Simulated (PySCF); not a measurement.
Gas-phase reaction: Li + H → LiH

Computed with PySCF and rigid-rotor harmonic-oscillator thermochemistry at 1 bar. Table values come from the NASA 1993 polynomials. † marks an energy on the PBE0/def2-TZVP geometry and frequencies; other levels use their own. 6-31G* has spherical d functions here. Open shells (unrestricted): Li (multiplicity 2), H (multiplicity 2); the rest are closed-shell singlets. B3LYP is the form with VWN-RPA correlation. The table's entry may be an old estimate for LiH (not checked at source).

| level | ΔH°(298 K), kJ |
|---|---|
| table | -236.7 |
| B3LYP/6-31G* | -233.5 |
| HF/6-31G* | (withheld) |
| HF/def2-TZVP† | (withheld) |
| PBE0/def2-QZVP† | (withheld) |
| PBE0/def2-TZVP | -211.8 |
| r2SCAN/def2-TZVP† | -223.2 |

Some entries are withheld; supply them.


- HF/6-31G*, ΔH°(298 K), kJ: -130.0
- HF/def2-TZVP†, ΔH°(298 K), kJ: -133.6
- PBE0/def2-QZVP†, ΔH°(298 K), kJ: -215.9
